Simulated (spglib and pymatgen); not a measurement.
Eu(CuGe)$_{2}$ in I4/mmm

Space group I4/mmm (No. 139); a = b = 4.167 Å, c = 10.176 Å, α = β = γ = 90.00°

| atom | site | symmetry | x | y | z |
|---|---|---|---|---|---|
| Eu | 2a | 4/mmm | 0.0000 | 0.0000 | 0.0000 |
| Cu | 4d | -4m2 | 0.0000 | 0.5000 | 0.2500 |
| Ge | 4e | 4mm | 0.0000 | 0.0000 | 0.3759 |

List all atoms of the conventional cell.

10 atoms, in fractional coordinates:

| atom | x | y | z |
|---|---|---|---|
| Eu | 0.0000 | 0.0000 | 0.0000 |
| Eu | 0.5000 | 0.5000 | 0.5000 |
| Cu | 0.0000 | 0.5000 | 0.2500 |
| Cu | 0.0000 | 0.5000 | 0.7500 |
| Cu | 0.5000 | 0.0000 | 0.2500 |
| Cu | 0.5000 | 0.0000 | 0.7500 |
| Ge | 0.0000 | 0.0000 | 0.3759 |
| Ge | 0.0000 | 0.0000 | 0.6241 |
| Ge | 0.5000 | 0.5000 | 0.1241 |
| Ge | 0.5000 | 0.5000 | 0.8759 |

Structure: Materials Project mp-3557, relaxed with DFT. Worked out with spglib and pymatgen to 0.01 Å.
